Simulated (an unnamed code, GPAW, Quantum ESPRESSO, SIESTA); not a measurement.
**One structure in several programs: CsMg₆B (P1, 8 atoms in the cell)**

Self-consistent single point.

```
CsMg6B
1.0
    3.48804     0.00000     0.00000
    0.00000     4.74721     7.04311
    0.00000    -4.74721     7.04311
Cs Mg B
1 6 1
Cartesian
  1.77609  -0.03209  11.74208
  1.65285  -2.54528   7.91124
  1.72502   2.67108   8.00124
 -0.10318  -1.37099   5.67059
  0.11250   1.28653   5.46849
  0.01745  -0.01386   8.13402
 -0.05841  -0.14588   2.70534
  1.85376   0.15049   6.71187
```

Shared settings, as the unnamed code writes them: kpoints.mp_grid.grid = 5 2 2; scf.occupations.method = gaussian; scf.occupations.width = 0.1 eV. Potentials and cutoffs stand in the table.

```json
[
 {"code": "GPAW", "model": "LDA (Perdew-Wang 92), GPAW PAW datasets LDA (gpaw-data 1.0.1)", "pressure (GPa)": "–", "largest force (eV/Å)": "0.915", "cutoff": "900 eV"},
 {"code": "Quantum ESPRESSO", "model": "LDA (PZ), GBRV 1.5 ultrasoft (LDA) pseudopotentials", "pressure (GPa)": "-1.58", "largest force (eV/Å)": "0.923", "cutoff": "40 Ry"},
 {"code": "SIESTA", "model": "LDA PW92, numerical atomic orbitals DZP, PseudoDojo LDA standard norm-conserving potentials (rewritten from UPF to PSML)", "pressure (GPa)": "-0.47", "largest force (eV/Å)": "1.159", "cutoff": "grid 400 Ry"},
 {"code": "unnamed code", "model": "LDA (PW92), PAW files made with PBE", "pressure (GPa)": "-1.59", "largest force (eV/Å)": "0.917", "cutoff": "420 eV"}
]
```

Size of the force on each atom (eV/Å): Sizes of forces hide their directions.

| code | Cs1 | Mg2 | Mg3 | Mg4 | Mg5 | Mg6 | Mg7 | B8 |
|---|---|---|---|---|---|---|---|---|
| GPAW | 0.111 | 0.267 | 0.456 | 0.381 | 0.313 | 0.832 | 0.151 | 0.915 |
| Quantum ESPRESSO | 0.111 | 0.270 | 0.457 | 0.390 | 0.322 | 0.848 | 0.155 | 0.923 |
| SIESTA | 0.154 | 0.464 | 0.660 | 0.779 | 0.699 | 1.159 | 0.292 | 0.971 |
| unnamed code | 0.112 | 0.270 | 0.458 | 0.383 | 0.317 | 0.837 | 0.154 | 0.917 |

A dash marks a value that a program does not give, or that is left out as unsure.

The spread over the programs that give each value: pressure within 1.12 GPa; largest force within 0.244 eV/Å.

SIESTA uses small atom-centred bases, whose incompleteness enters pressures, forces and empty levels differently from a plane-wave cutoff. The unnamed code's pressure is given at a fixed set of plane waves, as the other plane-wave codes print theirs. The pressure of GPAW is left out: its cutoff lies under the one at which its stress was checked. The same LDA comes in different parametrisations, which differ slightly. In the pressure, SIESTA (by 1.12) lies more than 1 GPa from the median of the plane-wave programs. In the force vectors, SIESTA (by 0.420) lies more than 0.08 eV/Å from the median of the plane-wave programs.

The shared mesh is coarse (it stands for a supercell whose shortest vector is 17 Å), so the values are not converged in it.

The starting cell comes from a database of computed structures (which also holds hypothetical and non-ambient phases and stackings), without a prior relaxation at this level. Its atoms were displaced at random from the sites of space group no. 38.

Left out of this page: CP2K (unsound by tests on forces, stress, charge or solver warnings).

Keys are those of the unnamed code.
